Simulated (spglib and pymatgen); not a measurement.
**SrLiNiF6: a form to analyse**

```
CELL_PARAMETERS angstrom
      5.22323     0.00000     0.00000
     -2.61162     4.52345     0.00000
      0.00000     0.00000    10.47012
ATOMIC_POSITIONS crystal
  Li 0.33333 0.66667 0.25000
  Li 0.66667 0.33333 0.75000
  Sr 0.00000 0.00000 0.00000
  Sr 0.00000 0.00000 0.50000
  Ni 0.66667 0.33333 0.25000
  Ni 0.33333 0.66667 0.75000
  F  0.37745 0.01987 0.14572
  F  0.62255 0.98013 0.85428
  F  0.98013 0.35758 0.14572
  F  0.01987 0.64242 0.85428
  F  0.64242 0.62255 0.14572
  F  0.35758 0.37745 0.85428
  F  0.98013 0.62255 0.35428
  F  0.01987 0.37745 0.64572
  F  0.64242 0.01987 0.35428
  F  0.35758 0.98013 0.64572
  F  0.37745 0.35758 0.35428
  F  0.62255 0.64242 0.64572
```

Task: Give the reciprocal lattice vectors (with 2π) and the volume of the Brillouin zone.

Result: rows in 1/Å:
```
1.2029  0.6945  0.0000
0.0000  1.3890  0.0000
0.0000  0.0000  0.6001
```

Zone volume 1.003 Å⁻³.

Task: Reduce the Γ-centred 7×7×4 Monkhorst–Pack mesh by symmetry and time reversal: how many points are left?

Result: 28 of 196.

Structure: Materials Project mp-559663, relaxed with DFT. (spglib and pymatgen; tolerance 0.01 Å.)
